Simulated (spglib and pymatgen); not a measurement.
```xyz
10
Lattice="3.5617 2.0563 6.2725 -3.5617 2.0563 6.2725 0.0000 -4.1127 6.2725" Properties=species:S:1:pos:R:3 pbc="T T T"
Pm     0.0000     0.0000    16.0546
Pm     0.0000     0.0000     2.7630
Pm     0.0000     0.0000    12.1717
Pm     0.0000     0.0000     6.6458
S     -2.5039     0.2242    10.9769
S      2.5039    -0.2242     7.8406
S      1.0578    -2.2806    10.9769
S     -1.0578     2.2806     7.8406
S      1.4461     2.0563    10.9769
S     -1.4461    -2.0563     7.8406
```

Task: Find the space group, the conventional cell and the occupied Wyckoff positions.

Result: Trigonal, point group -3m, Pearson symbol hR10, corundum structure; the primitive cell holds 10 atoms. Sites, in one of the equivalent choices of origin:

Space group R-3c, hexagonal axes (No. 167); a = 7.1234 Å, b = 7.1234 Å, c = 18.8175 Å, α = 90.00°, β = 90.00°, γ = 120.00°

```tsv
atom	site	symmetry	x	y	z
Pm	12c	3.	0.0000	0.0000	0.1468
S	18e	.2	0.2970	0.2970	0.7500
```

The structure is the DFT-relaxed one (GGA, GGA+U or r2SCAN) of Materials Project entry mp-863259. By spglib and pymatgen, symprec 0.01 Å.
